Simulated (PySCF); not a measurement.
Ligand exchange on a metal centre used in film growth or etching (Sc F-NH2). Isolated molecules, 0 K electronic values unless said otherwise. One relaxed conformer stands for each flexible species; it need not be the lowest.

The HOMO–LUMO gap from two functionals at the same geometries (BP86-D3(BJ)/def2-SVP), both in PySCF: PBE-D3(BJ)/def2-TZVP and TPSSh-D3(BJ)/def2-TZVP. 

| species | TPSSh-D3(BJ)/def2-TZVP (eV) |
|---|---|
| 0 of 3 F replaced by NH2 ([Sc(F)3]) | 7.15 |
| 1 of 3 F replaced by NH2 ([Sc(F)2(NH2)]) | 4.51 |
| 2 of 3 F replaced by NH2 ([Sc(F)(NH2)2]) | 4.51 |
| 3 of 3 F replaced by NH2 ([Sc(NH2)3]) | 4.51 |

Q: What does PBE-D3(BJ)/def2-TZVP give for each?

A: 
- 0 of 3 F replaced by NH2 ([Sc(F)3]): 5.70
- 1 of 3 F replaced by NH2 ([Sc(F)2(NH2)]): 3.38
- 2 of 3 F replaced by NH2 ([Sc(F)(NH2)2]): 3.38
- 3 of 3 F replaced by NH2 ([Sc(NH2)3]): 3.39
Over these rows, drawn at random from the members with no instability flagged (it was tested for open shells, ions and some series alone), PBE minus TPSSh-D3(BJ): mean -1.21 eV, from -1.45 eV to -1.13 eV.
